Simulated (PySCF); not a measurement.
Gas-phase reaction: HBr + O = HOBr

Method: PySCF energies plus ideal-gas RRHO corrections (1 bar). † marks an energy on the PBE0/def2-TZVP geometry and frequencies; other levels use their own. MP2 freezes the core. Open shells (unrestricted): O (multiplicity 3); the rest are closed-shell singlets. Spin-orbit splitting is ignored; it lowers the true energy and changes the entropy of O. Br: all electrons, no relativistic terms. MP2 isn't extrapolated to the basis-set limit.

| level | ΔH°(298 K), kJ |
|---|---|
| MP2/def2-SVP† | -227 |
| PBE/def2-TZVP† | -310 |
| PBE0/def2-TZVP | -264 |
| LDA/def2-TZVP† | ? |
| ωB97M-V/def2-TZVP† | ? |
| ωB97X-V/def2-TZVP† | ? |

Problem. What belongs in the gaps?

Solution. 
- LDA/def2-TZVP†, ΔH°(298 K), kJ: -397
- ωB97M-V/def2-TZVP†, ΔH°(298 K), kJ: -271
- ωB97X-V/def2-TZVP†, ΔH°(298 K), kJ: -269
